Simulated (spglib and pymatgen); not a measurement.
**Y$_{2}$GeRh$_{3}$ structure problem**

```cif
data_Ge3Rh9Y6
_chemical_formula_sum 'Y6 Ge3 Rh9'
_space_group_name_H-M_alt 'R-3m :H'
_space_group_IT_number 166
_space_group_name_Hall '-R 3 2"'
_cell_length_a 5.57717
_cell_length_b 5.57717
_cell_length_c 11.81846
_cell_angle_alpha 90.000
_cell_angle_beta 90.000
_cell_angle_gamma 120.000
loop_
_atom_site_label
_atom_site_type_symbol
_atom_site_symmetry_multiplicity
_atom_site_Wyckoff_symbol
_atom_site_fract_x
_atom_site_fract_y
_atom_site_fract_z
_atom_site_occupancy
Y1 Y 6 c 0.00000 0.00000 0.37065 1
Ge1 Ge 3 a 0.00000 0.00000 0.00000 1
Rh1 Rh 9 d 0.50000 0.50000 0.50000 1
```

Task: Which lines does a powder of this crystal give with Cu Kα radiation (λ = 1.54184 Å)?

Result: Simulated powder pattern, Cu Kα, λ = 1.54184 Å (kinematic, ideal powder, no thermal factors, no anomalous dispersion; the 30 strongest lines at most, above 1 %, up to 2θ = 90°):

| 2θ (°) | I/Imax (%) | hkl |
|---|---|---|
| 19.86 | 9.9 | (1 0 -1 1) |
| 22.57 | 8.4 | (0003) |
| 23.79 | 3.2 | (0 1 -1 2) |
| 32.10 | 19 | (1 1 -2 0) |
| 35.62 | 29 | (1 0 -1 4) |
| 38.03 | 74 | (0 2 -2 1) |
| 39.60 | 100 | (1 1 -2 3) |
| 40.35 | 68 | (2 0 -2 2) |
| 42.58 | 34 | (0 1 -1 5) |
| 46.08 | 19 | (0006) |
| 48.70 | 12 | (0 2 -2 4) |
| 50.59 | 1.5 | (2 1 -3 1) |
| 54.31 | 3.2 | (2 0 -2 5) |
| 57.22 | 3.8 | (3 0 -3 0) |
| 59.52 | 13 | (2 1 -3 4) |
| 62.30 | 25 | (3 0 -3 3)+(0 3 -3 3) |
| 64.50 | 19 | (1 2 -3 5) |
| 66.15 | 2.3 | (0 1 -1 8) |
| 67.13 | 32 | (2 2 -4 0) |
| 67.72 | 15 | (0 2 -2 7) |
| 71.82 | 1.6 | (2 2 -4 3) |
| 71.90 | 3.0 | (0009) |
| 75.43 | 23 | (2 0 -2 8) |
| 78.38 | 5.7 | (1 3 -4 4) |
| 79.85 | 8.1 | (4 0 -4 1) |
| 81.33 | 8.3 | (0 4 -4 2) |
| 82.83 | 9.4 | (3 1 -4 5) |
| 84.34 | 2.4 | (1 2 -3 8) |
| 85.28 | 18 | (2 2 -4 6) |
| 87.21 | 2.1 | (4 0 -4 4) |

The structure is the DFT-relaxed one (GGA, GGA+U or r2SCAN) of Materials Project entry mp-10214. By spglib and pymatgen, symprec 0.01 Å.
